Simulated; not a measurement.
Starting geometry of a relaxation: C2Ti2, start arrangement: zigzag chain, atoms in the order Ti-C-Ti-C.

```xyz
4

Ti    -0.5788     0.0000    -3.0212
C      0.5788     0.0000    -1.0071
Ti    -0.5788     0.0000     1.0071
C      0.5788     0.0000     3.0212
```
Charge 0, spin multiplicity 1.

Q: Does this structure survive relaxation with PBE0-D3(BJ)/def2-TZVP, restricted, and what comes out?

A: After 21 energy evaluations the energy has fallen by 1030.2 kJ/mol and the atoms rearrange to a network that is planar, 5 bonds (2 C with 2 neighbours, 2 Ti with 3 neighbours). Against the start: Newly counted as bonds: Ti1–Ti3 (4.03 → 2.60 Å), Ti1–C4 (6.15 → 1.82 Å). The end point (D2h): minimum.

Final geometry:
```xyz
4

Ti    -1.0279     0.0000    -0.7947
C      0.7801     0.0000    -1.0091
Ti     1.0279     0.0000     0.7947
C     -0.7801     0.0000     1.0090
```

Another start of this set ends 8.95 kJ/mol lower at this level (planar, 5 bonds (1 C with 2 neighbours, 1 C with 3 neighbours, 1 Ti with 2 neighbours, 1 Ti with 3 neighbours); Cs). The multiplicity was held at 1; other spin states were not compared, and one may lie lower. Bonds are judged by distance (1.2 times the sum of covalent radii, 1.32 for bridging hydrogen, 1.5 where pieces are held stiffly; atoms across a flat four-ring of two O, N, S or halogen bridges, and doubly bridged s-block atoms, are not joined).
